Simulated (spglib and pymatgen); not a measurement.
## K$_{3}$BrCl$_{2}$ in P-3m1

Space group P-3m1 (No. 164); a = b = 4.522 Å, c = 11.091 Å, α = β = 90.00°, γ = 120.00°

```json
[
 {"atom": "K", "site": "1b", "symmetry": "-3m.", "x": "0.0000", "y": "0.0000", "z": "0.5000"},
 {"atom": "K", "site": "2d", "symmetry": "3m.", "x": "0.3333", "y": "0.6667", "z": "0.1770"},
 {"atom": "Br", "site": "1a", "symmetry": "-3m.", "x": "0.0000", "y": "0.0000", "z": "0.0000"},
 {"atom": "Cl", "site": "2d", "symmetry": "3m.", "x": "0.6667", "y": "0.3333", "z": "0.3383"}
]
```

Problem. Do the factor-group analysis of the Γ-point phonons.

Solution. Point group -3m, 6 atoms in the primitive cell, 18 modes. Γ = 2A1g + 2Eg + 4A2u + 4Eu. Acoustic: A2u + Eu. IR active: 3A2u + 3Eu. Raman active: 2A1g + 2Eg. Silent: none. (Labels as in phonopy's character tables, standard setting.)

Coordinates from mp-1223790 of the Materials Project (computed, not measured). By spglib and pymatgen, symprec 0.01 Å.
